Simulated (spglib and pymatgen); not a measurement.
**Ba2La(CuO2)3 structure problem**

Ba$_{2}$La(CuO$_{2}$)$_{3}$: tetragonal, a = 3.9538 Å, b = 3.9538 Å, c = 12.0517 Å, α = 90.00°, β = 90.00°, γ = 90.00°.

Q: Compute d for (1 1 -1) and (0 -1 2) and their interplanar angle.

A: d(1 1 -1) = 2.723 Å, d(0 -1 2) = 3.306 Å, angle between normals 134.4°; both lie in the zone [1 -2 -1].

Q: Compute d for (012) and (-1 2 1) and their interplanar angle.

A: d(012) = 3.306 Å, d(-1 2 1) = 1.749 Å, angle between normals 35.0°; both lie in the zone [-3 -2 1].

Q: Give the spacings of the planes (031) and (1 3 -1) and the angle between them.

A: d(031) = 1.310 Å, d(1 3 -1) = 1.244 Å, angle between normals 22.1°; both lie in the zone [-6 1 -3].

Structure: Materials Project mp-1228413, relaxed with DFT. (spglib and pymatgen; tolerance 0.01 Å.)
